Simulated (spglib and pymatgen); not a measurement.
Simulated powder pattern, Fe Kα, λ = 1.93735 Å (kinematic, ideal powder, no thermal factors, no anomalous dispersion; the 14 strongest lines at most, above 1 %, up to 2θ = 90°):

| 2θ (°) | I/Imax (%) |
|---|---|
| 30.50 | 7.6 |
| 33.91 | 3.8 |
| 35.36 | 8.7 |
| 42.47 | 100 |
| 46.25 | 73 |
| 47.38 | 49 |
| 54.20 | 22 |
| 56.42 | 9.8 |
| 59.73 | 20 |
| 66.40 | 14 |
| 71.18 | 3.2 |
| 73.95 | 23 |
| 79.56 | 23 |
| 84.89 | 13 |

Problem. To which candidate does the pattern belong?
(A) ErInCu, P-62m (No. 189), a = b = 7.3655 Å, c = 3.8908 Å, α = β = 90.00°, γ = 120.00°
(B) ErInAu, P-62m (No. 189), a = b = 7.6252 Å, c = 3.9829 Å, α = β = 90.00°, γ = 120.00°
(C) ErIn5Rh, P4/mmm (No. 123), a = b = 4.6238 Å, c = 7.3971 Å, α = β = γ = 90.00°
(D) ErIn5Co, P4/mmm (No. 123), a = b = 4.5337 Å, c = 7.4136 Å, α = β = γ = 90.00°

Solution. A, ErInCu, P-62m (No. 189), a = b = 7.3655 Å, c = 3.8908 Å, α = β = 90.00°, γ = 120.00°

Other candidates: ErIn5Rh, DFT-relaxed, Materials Project mp-1206255; ErInAu, DFT-relaxed, Materials Project mp-30375; ErIn5Co, DFT-relaxed, Materials Project mp-12872.

The structure is the DFT-relaxed one (GGA, GGA+U or r2SCAN) of Materials Project entry mp-3950. (spglib and pymatgen; tolerance 0.01 Å.)
